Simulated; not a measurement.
Input and output of a self-consistent single point for Mg (P6_3/mmc, 4 atoms in the cell) (unnamed code).

Computed with PBEsol, PAW files made with PBE (plane waves; the unnamed code).

```
CELL_PARAMETERS angstrom
      3.25307     0.00000     0.00000
     -1.62654     2.81724     0.00000
      0.00000     0.00000    10.56651
ATOMIC_POSITIONS crystal
  Mg 0.00000 0.00000 0.00000
  Mg 0.00000 0.00000 0.50000
  Mg 0.33333 0.66667 0.25000
  Mg 0.66667 0.33333 0.75000
```

Reference input (self-consistent single point, DFT, revPBE, plane waves, PAW files made with PBE): basis.ecutwfc = 420 eV; kpoints.mp_grid.grid = 12 12 3; hamiltonian.xc = revpbe; hamiltonian.pseudopotentials = {kind: paw} (the program's default PAW files); scf.occupations.method = fermi_dirac; scf.occupations.width = 0.05 eV. This run's input differs from it in these lines:

Input for the unnamed code:
```diff
@@ -16,3 +16,3 @@
 hamiltonian:
-  xc: revpbe
+  xc: pbesol
   pseudopotentials: { paw: { folder: ./paw }, kind: paw }
```

The program printed (abridged):

```
SCF iter   1: F=—  HF=-7648.207205 eV  |F-HF|=—  |Δ(HF+E_count)|=         —  Δρ=1.33e-2  dr2=2.39e-1  ethr=3.10e-3  ⟨swp⟩=6.1  Hψ=3798  notcnv=0
all-band conjugate gradients solve this SCF's bands
preconditioner: auto → Kerker (q_TF=auto, 2.354 Å⁻¹)
SCF iter   2: F=—  HF=-7648.185290 eV  |F-HF|=—  |Δ(HF+E_count)|=   2.19e-2  Δρ=9.37e-3  dr2=1.22e-1  ethr=5.99e-4  ⟨swp⟩=2.0  Hψ=1346  notcnv=0
SCF iter   3: F=—  HF=-7648.150103 eV  |F-HF|=—  |Δ(HF+E_count)|=   3.52e-2  Δρ=1.81e-3  dr2=4.23e-3  ethr=3.06e-4  ⟨swp⟩=2.0  Hψ=1042  notcnv=0
SCF iter   4: F=—  HF=-7648.149210 eV  |F-HF|=—  |Δ(HF+E_count)|=   8.93e-4  Δρ=1.85e-4  dr2=2.45e-5  ethr=1.06e-5  ⟨swp⟩=2.6  Hψ=1436  notcnv=0
SCF iter   5: F=—  HF=-7648.149251 eV  |F-HF|=—  |Δ(HF+E_count)|=   4.11e-5  Δρ=4.81e-5  dr2=3.16e-6  ethr=6.12e-8  ⟨swp⟩=1.1  Hψ=926  notcnv=0
SCF iter   6: F=-7648.149251 eV  HF=-7648.149251 eV  |F-HF|=2.55e-9  |Δ(HF+E_count)|=   1.27e-7  Δρ=6.74e-6  dr2=4.37e-8  ethr=2.50e-10  ⟨swp⟩=4.9  Hψ=4105  notcnv=0
SCF 1 converged in 6 iterations: F = -7648.149251 eV  dr2 = 4.37e-8
Free energy (F): -7648.149251 eV
Internal energy: -7648.132592 eV  (E = F + TS)
E sigma→0 (E₀):  -7648.140921 eV
Entropy (-TS):   -0.016659 eV (-4.165 meV/atom)
Fermi energy:    5.107870 eV
--- Forces (eV/Å), atoms counted from 1 ---
  atom   1  Mg     0.00000000     0.00000000     0.00000000
   [... zero for the other atoms too ...]
--- Stress (GPa, compression-positive) ---
       -2.099311       0.000000       0.000000
        0.000000      -2.099311       0.000000
        0.000000       0.000000      -2.509220
  P = ⅓ Tr σ = -2.2359 GPa (-22.359 kbar)
  The stress holds the Pulay correction. Without it, at fixed plane waves, as pw.x and ABINIT print it: P = -2.2410 GPa
```

The run converged in 6 iterations. Against the reference run the pressure goes from -0.77 to -2.24 GPa.

The starting cell comes from a database of computed structures (which also holds hypothetical and non-ambient phases and stackings), without a prior relaxation at this level. Its lattice was rescaled by a random factor within 2.5 % of one. The unnamed code's pressure includes its estimate of the finite-basis (Pulay) stress.
